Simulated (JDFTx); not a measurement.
System: CdPt(100) (P4/mmm bulk; lattice of mp-1194, not re-optimised at this level), 1x1 cell of 7 atoms in 7 planes (Cd outermost, slab composition Cd4Pt3), area 11.48 Å² a face, 9.0 Å between the outermost planes in a cell 25.0 Å high; k mesh 8×6×1, Fermi width 0.01 Ha, no spin polarisation. Whether this polymorph is the ambient one wasn't checked.

Profiles through the double layer of this slab, charged, in CANDLE, water, 2 M NaF; PBE, GBRV ultrasoft potentials, plane waves to 20/100 Ha, a modified build of JDFTx. z is the height above the outermost atoms, φ the plane-averaged electrostatic potential energy of an electron (zero in the bulk liquid), ρ_b the bound charge of solvent and ions, s the cavity shape function (0 in the solid, 1 in the liquid).

| z (Å) | n (e/Å³) | s | φ (eV) | ρ_b (10⁻³ e/Å³) |
|---|---|---|---|---|
| 0.82 | 0.1586 | 0.00 | -2.578 | -0.06 |
| 1.28 | 0.0359 | 0.00 | -1.526 | -2.47 |
| 1.75 | 0.0089 | 0.01 | -0.418 | -12.19 |
| 2.21 | 0.0022 | 0.14 | -0.095 | -4.72 |
| 2.67 | 0.0005 | 0.41 | -0.053 | -0.13 |
| 3.14 | 0.0001 | 0.71 | -0.038 | -0.01 |
| 3.60 | 0.0000 | 0.94 | -0.029 | -0.02 |
| 4.06 | 0.0000 | 1.00 | -0.023 | -0.02 |
| 4.52 | 0.0000 | 1.00 | -0.019 | -0.02 |
| 4.99 | 0.0000 | 1.00 | -0.015 | -0.02 |
| 5.45 | 0.0000 | 1.00 | -0.012 | -0.01 |
| 5.91 | 0.0000 | 1.00 | -0.010 | -0.01 |
| 6.38 | 0.0000 | 1.00 | -0.008 | -0.01 |
| 6.84 | 0.0000 | 1.00 | -0.006 | -0.01 |
| 7.30 | 0.0000 | 1.00 | -0.005 | -0.01 |
| 7.77 | 0.0000 | 1.00 | -0.004 | -0.01 |

### Question
Is the electrode positively or negatively charged, and roughly by how much?

### Answer
Positively: σ = 14.6 μC/cm² per face. The liquid's bound charge is of the opposite sign overall, and far from the surface φ decays with the screening length (2.1 Å).
